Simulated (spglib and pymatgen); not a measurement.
Cs2HgBr4 in P2₁/c

Space group P2₁/c (No. 14); a = 7.9158 Å, b = 10.3935 Å, c = 16.1732 Å, α = γ = 90.00°, β = 119.15°

```tsv
atom	site	symmetry	x	y	z
Cs	4e	1	0.8387	0.1155	0.1024
Cs	4e	1	0.5936	0.0141	0.3295
Hg	4e	1	0.1793	0.2209	0.4253
Br	4e	1	0.8473	0.4701	0.0891
Br	4e	1	0.3020	0.1717	0.0939
Br	4e	1	0.4083	0.3245	0.3666
Br	4e	1	0.1715	0.8125	0.1891
```

Q: Do the factor-group analysis of the Γ-point phonons.

A: Point group 2/m, 28 atoms in the primitive cell, 84 modes. Γ = 21Ag + 21Bg + 21Au + 21Bu. Acoustic: Au + 2Bu. IR active: 20Au + 19Bu. Raman active: 21Ag + 21Bg. Silent: none. (Labels as in phonopy's character tables, standard setting.)

Structure: Materials Project mp-1192922, relaxed with DFT. By spglib and pymatgen, symprec 0.01 Å.
